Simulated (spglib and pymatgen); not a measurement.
Space group P4₁2₁2 (No. 92); a = 7.011 Å, b = 7.011 Å, c = 12.864 Å, α = 90.00°, β = 90.00°, γ = 90.00°

```csv
atom,site,symmetry,x,y,z
Er,8b,1,0.4994,0.1589,0.0339
Ti,4a,..2,0.1721,0.1721,0.5000
Ti,8b,1,0.3481,0.4921,0.3760
Si,8b,1,0.2958,0.3686,0.1830
Si,8b,1,0.0478,0.2913,0.3141
```

Task: How many optical modes are there at Γ, of which symmetry, and which show in IR and Raman spectra?

Result: Point group 422, 36 atoms in the primitive cell, 108 modes. Γ = 13A1 + 14A2 + 14B1 + 13B2 + 27E. Acoustic: A2 + E. IR active: 13A2 + 26E. Raman active: 13A1 + 14B1 + 13B2 + 26E. Silent: none. (Labels as in phonopy's character tables, standard setting.)…

Coordinates from mp-510085 of the Materials Project (computed, not measured). (spglib and pymatgen; tolerance 0.01 Å.)
